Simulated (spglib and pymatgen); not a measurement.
# Cs2NdAgF6: a form to analyse

An unreduced description of a crystal follows.

```yaml
crystal:
  lattice:
    - [9.57234, 9.57234, 9.57234]
    - [4.78617, -4.78617, 0.00000]
    - [9.57234, 4.78617, 4.78617]
  atoms:
    - { symbol: Ag, position: [0.27970, 0.31489, 0.74043] }
    - { symbol: Cs, position: [0.02970, 0.31489, 0.74043] }
    - { symbol: Cs, position: [0.52970, 0.31489, 0.74043] }
    - { symbol: F, position: [0.01835, 0.31489, 0.26313] }
    - { symbol: F, position: [0.49565, 0.79219, 0.78583] }
    - { symbol: F, position: [0.54105, 0.83759, 0.21773] }
    - { symbol: F, position: [0.06375, 0.83759, 0.69503] }
    - { symbol: F, position: [0.54105, 0.31489, 0.21773] }
    - { symbol: F, position: [0.01835, 0.79219, 0.26313] }
    - { symbol: Nd, position: [0.77970, 0.31489, 0.74043] }
```

Reduce this cell to its standard setting and name the space group.

Cubic, point group m-3m, Pearson symbol cF40; the primitive cell holds 10 atoms. Sites, in one of the equivalent choices of origin:

Space group Fm-3m (No. 225); a = b = c = 9.572 Å, α = β = γ = 90.00°

```json
[
 {"atom": "Cs", "site": "8c", "symmetry": "-43m", "x": "0.2500", "y": "0.2500", "z": "0.2500"},
 {"atom": "Nd", "site": "4b", "symmetry": "m-3m", "x": "0.5000", "y": "0.5000", "z": "0.5000"},
 {"atom": "Ag", "site": "4a", "symmetry": "m-3m", "x": "0.0000", "y": "0.0000", "z": "0.0000"},
 {"atom": "F", "site": "24e", "symmetry": "4m.m", "x": "0.0000", "y": "0.0000", "z": "0.2613"}
]
```

The structure is the DFT-relaxed one (GGA, GGA+U or r2SCAN) of Materials Project entry mp-1113229. Worked out with spglib and pymatgen to 0.01 Å.
